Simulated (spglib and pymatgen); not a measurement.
LaCu(WO$_{4}$)$_{2}$: a form to analyse

Consider the following.

```xyz
24
Lattice="7.3364 0.0000 0.0000 -0.2016 7.5510 0.0000 -3.3360 -3.2981 6.1485" Properties=species:S:1:pos:R:3 pbc="T T T"
La    -0.2446     0.6258     2.8425
La     4.0434     3.6271     3.3061
Cu     5.4953     2.2981     0.2711
Cu    -1.6966     1.9549     5.8774
W      1.9892     2.1387     5.9161
W      1.8096     2.1142     0.2324
W      0.0413     4.4405     4.3870
W      3.7575    -0.1875     1.7616
O      1.3979     1.1273     4.5063
O      2.4009     3.1257     1.6423
O      0.0040     2.0233     0.5835
O      3.7948     2.2296     5.5650
O     -1.3299     0.0727     5.0406
O      5.1287     4.1802     1.1080
O      4.4814     1.2021     2.7465
O     -0.6826     3.0509     3.4020
O      1.8472     3.8225     4.5819
O      1.9516     0.4305     1.5666
O      3.3154     6.2232     0.0203
O      0.4834    -1.9703     6.1282
O     -1.8122     4.8680     4.9428
O      5.6110    -0.6150     1.2057
O      0.2309     5.7841     3.2194
O      3.5679    -1.5312     2.9292
```

**Question.** Reduce this cell to its standard setting and name the space group.

**Answer.** Triclinic, point group -1, Pearson symbol aP24; the primitive cell holds 24 atoms. Sites, in one of the equivalent choices of origin:

Space group P-1 (No. 2); a = 7.336 Å, b = 7.554 Å, c = 7.734 Å, α = 114.51°, β = 115.55°, γ = 91.53°

```tsv
atom	site	symmetry	x	y	z
La	2i	1	0.1847	0.2848	0.4623
Cu	2i	1	0.7780	0.3236	0.0441
W	2i	1	0.2720	0.2965	0.0378
W	2i	1	0.6452	0.1003	0.2865
O	2i	1	0.4633	0.5306	0.2671
O	2i	1	0.0522	0.3094	0.0949
O	2i	1	0.2016	0.3677	0.8198
O	2i	1	0.1763	0.6457	0.5533
O	2i	1	0.3865	0.1683	0.2548
O	2i	1	0.4761	0.8256	0.0033
O	2i	1	0.8541	0.0042	0.1961
O	2i	1	0.7031	0.0053	0.4764
```

The structure is the DFT-relaxed one (GGA, GGA+U or r2SCAN) of Materials Project entry mp-16772. Analysis: spglib and pymatgen, 0.01 Å.
